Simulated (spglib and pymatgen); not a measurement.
## K2Ge(IO3)6: a form to analyse

A powder of K2Ge(IO3)6 is trigonal.

Simulated powder pattern, Cu Kα1, λ = 1.54056 Å (kinematic, ideal powder, no thermal factors, no anomalous dispersion; the 18 strongest lines at most, above 1 %, up to 2θ = 90°):

```json
[
 {"2θ (°)": "11.75", "I/Imax (%)": "14"},
 {"2θ (°)": "15.53", "I/Imax (%)": "20"},
 {"2θ (°)": "17.70", "I/Imax (%)": "23"},
 {"2θ (°)": "23.63", "I/Imax (%)": "43"},
 {"2θ (°)": "25.04", "I/Imax (%)": "74"},
 {"2θ (°)": "27.07", "I/Imax (%)": "33"},
 {"2θ (°)": "27.82", "I/Imax (%)": "100"},
 {"2θ (°)": "28.40", "I/Imax (%)": "17"},
 {"2θ (°)": "33.59", "I/Imax (%)": "67"},
 {"2θ (°)": "42.81", "I/Imax (%)": "16"},
 {"2θ (°)": "45.48", "I/Imax (%)": "14"},
 {"2θ (°)": "48.66", "I/Imax (%)": "20"},
 {"2θ (°)": "49.43", "I/Imax (%)": "15"},
 {"2θ (°)": "49.68", "I/Imax (%)": "20"},
 {"2θ (°)": "51.09", "I/Imax (%)": "14"},
 {"2θ (°)": "51.53", "I/Imax (%)": "13"},
 {"2θ (°)": "56.28", "I/Imax (%)": "14"},
 {"2θ (°)": "58.31", "I/Imax (%)": "14"}
]
```

### Question
What lattice and cell parameters give these lines?

### Answer
Centring R, a = b = 11.4016 Å, c = 11.6201 Å, α = β = 90.00°, γ = 120.00°. Lines: 11.75° (1 0 -1 1), 15.53° (1 1 -2 0), 17.70° (0 1 -1 2), 23.63° (2 0 -2 2), 25.04° (2 1 -3 1)+(3 -1 -2 1), 27.07° (3 0 -3 0), 27.82° (2 -1 -1 3)+(1 1 -2 3), 28.40° (3 -2 -1 2)+(1 2 -3 2), 33.59° (1 3 -4 1)+(4 -3 -1 1), 42.81° (5 -3 -2 2)+(2 3 -5 2), 45.48° (1 3 -4 4)+(4 -3 -1 4), 48.66° (5 0 -5 2), 49.43° (2 4 -6 1)+(6 -4 -2 1), 49.68° (1 1 -2 6)+(2 -1 -1 6), 51.09° (3 2 -5 4)+(5 -2 -3 4), 51.53° (4 -1 -3 5)+(3 1 -4 5), 56.28° (0 5 -5 4), 58.31° (5 2 -7 0)+(2 5 -7 0). The structure behind the pattern has space group R-3, hexagonal axes (No. 148); the lines alone need not fix it.

The structure is the DFT-relaxed one (GGA, GGA+U or r2SCAN) of Materials Project entry mp-560685. Worked out with spglib and pymatgen to 0.01 Å.
